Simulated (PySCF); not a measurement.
Gas-phase reaction: 2 TaCl3NH + N2H2 + Cl2 → 2 TaCl4NH2 + N2

Computed with PySCF and rigid-rotor harmonic-oscillator thermochemistry at 1 bar. † marks an energy on the PBE0/def2-TZVP geometry and frequencies. All species are closed-shell singlets. B3LYP is the form with VWN-RPA correlation. Ta: scalar-relativistic def2 core potential, no spin-orbit coupling. TaCl3NH, TaCl4NH2: computed as isolated molecules; such fragments, hydroxides, amides, oligomers or adducts are transient or little studied in the gas.

BLYP/def2-TZVP† gives ΔH°(298 K) = -553 kJ.

What do PBE0/def2-QZVP†, B3LYP/def2-TZVP†, ωB97X-V/def2-TZVP† give?

PBE0/def2-QZVP†: -596 kJ; B3LYP/def2-TZVP†: -578 kJ; ωB97X-V/def2-TZVP†: -620 kJ. For scale, ΔH°(298 K) is -553 kJ at this level, -626 kJ at ωB97M-V/def2-TZVP†, and runs from -650 to -553 kJ over the 16 levels computed.
